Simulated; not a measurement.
Input (CCSD(T)/6-31G):

Input for the program:
```yaml
crystal:
  periodic: [false, false, false]
  atoms:
    - {symbol: O, position_ang: [0.09041697, 1.37791382, -0.18779456]}
    - {symbol: C, position_ang: [-0.00982598, -0.13004891, 0.40195624]}
    - {symbol: H, position_ang: [0.91810424, 1.83476373, 0.04877502]}
    - {symbol: H, position_ang: [-0.00181154, 0.04836753, 1.47563666]}
    - {symbol: C, position_ang: [-1.32283362, -0.63858445, -0.10532915]}
    - {symbol: C, position_ang: [1.22945583, -0.80489250, -0.09674474]}
    - {symbol: H, position_ang: [-1.33371987, -0.70917591, -1.19240562]}
    - {symbol: H, position_ang: [1.23837083, -0.87677422, -1.18375461]}
    - {symbol: H, position_ang: [-2.16546243, -0.03824823, 0.24093732]}
    - {symbol: H, position_ang: [2.14052577, -0.31882789, 0.25542016]}
    - {symbol: H, position_ang: [-1.46007508, -1.64261112, 0.30298611]}
    - {symbol: H, position_ang: [1.23250793, -1.81806075, 0.31204239]}
    - {symbol: H, position_ang: [-0.67255296, 1.93841150, 0.04342497]}
basis:
  gaussian:
    orbitals: 6-31G
total_charge: 1
magnetization: {spin_polarized: false}
correlation: {method: ccsd_t, electrons: outside_noble_gas}
```

Output:

```
Functional definition: HF
integrals: 0.03 GiB planned
744 factors; integrals over basis functions are off by at most 2.0e-4 eV
mean field: 0.14 GiB planned
mean field evaluation 1: about -5257.6849 eV, gradient 4.1e1 eV
mean field evaluation 2: about -5257.6788 eV, gradient 4.1e1 eV
mean field evaluation 4: about -5261.6368 eV, gradient 3.5e0 eV
mean field evaluation 8: about -5261.6724 eV, gradient 2.0e-4 eV
mean field evaluation 16: about -5261.6785 eV, gradient 2.1e-1 eV
mean field -5261.67243579 eV, -193.3628955256 hartree, gradient 8.8e-6 eV, S^2 0.000000; 0 other end points of the search recorded, 0 dependent functions left out
4 core orbitals not correlated
reference -5261.67243579 eV, -193.3628955256 hartree; 13, 13 occupied and 37, 37 virtual orbitals, 744 factors
second order -10.71761983 eV of doubles, -0.00000000 eV of singles
coupled cluster: 0.13 GiB planned
cycle   1  -11.44265952 eV  change   -7.3e-1 eV  update   7.8e-2
cycle   2  -11.85713602 eV  change   -4.1e-1 eV  update   2.6e-2
cycle   3  -11.93651899 eV  change   -7.9e-2 eV  update   9.0e-3
cycle   4  -11.93912938 eV  change   -2.6e-3 eV  update   2.1e-3
cycle   5  -11.93950371 eV  change   -3.7e-4 eV  update   6.1e-4
cycle   6  -11.93939691 eV  change    1.1e-4 eV  update   2.0e-4
cycle   7  -11.93930768 eV  change    8.9e-5 eV  update   7.0e-5
cycle   8  -11.93930889 eV  change   -1.2e-6 eV  update   2.6e-5
perturbative correction -0.23869979 eV, -0.0087720554 hartree
Total energy: -5273.85044446 eV, -193.8104290898 hartree
```

It need not be the lowest isomer of its formula.
